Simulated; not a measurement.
Dissociation curve of GeN (cation, charge +1), lowest triplet found (which spin is the ground state isn't settled by this scan).

Levels of theory: CASSCF(8,8)/cc-pVDZ.

The active space was taken from AVAS on the full valence shells. The lowest solution found at each distance is kept, so the active orbitals can change their character along the curve. Natural occupation numbers of the active orbitals:

```
R / Å                              occupations
-----  ---------------------------------------
1.80   1.99 1.97 1.94 0.99 0.99 0.04 0.04 0.04
1.86   1.99 1.96 1.94 0.99 0.99 0.04 0.04 0.04
1.95   1.99 1.96 1.94 0.99 0.99 0.06 0.04 0.04
1.99   1.99 1.96 1.93 0.99 0.99 0.06 0.04 0.04
2.06   1.99 1.95 1.92 0.99 0.99 0.07 0.04 0.04
2.14   1.99 1.95 1.91 0.99 0.99 0.09 0.04 0.04
2.28   1.99 1.94 1.86 0.99 0.99 0.14 0.04 0.04
2.40   2.00 1.94 1.80 0.99 0.99 0.20 0.04 0.04
2.59   2.00 1.94 1.68 1.00 1.00 0.32 0.04 0.04
2.80   2.00 1.94 1.53 1.00 1.00 0.47 0.03 0.03
```

The scan ran from 1.38 to 6.44 Å; beyond the distances shown full CI changes its symmetry label.
